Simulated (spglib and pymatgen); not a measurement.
Space group I4/mmm (No. 139); a = b = 3.2242 Å, c = 11.6405 Å, α = β = γ = 90.00°

```json
[
 {"atom": "Hf", "site": "4e", "symmetry": "4mm", "x": "0.0000", "y": "0.0000", "z": "0.3381"},
 {"atom": "Au", "site": "2a", "symmetry": "4/mmm", "x": "0.0000", "y": "0.0000", "z": "0.0000"}
]
```

Task: List all atoms of the conventional cell.

Result: 6 atoms, in fractional coordinates:

```tsv
atom	x	y	z
Hf	0.0000	0.0000	0.3381
Hf	0.0000	0.0000	0.6619
Hf	0.5000	0.5000	0.1619
Hf	0.5000	0.5000	0.8381
Au	0.0000	0.0000	0.0000
Au	0.5000	0.5000	0.5000
```

Structure: Materials Project mp-30383, relaxed with DFT. Analysis: spglib and pymatgen, 0.01 Å.
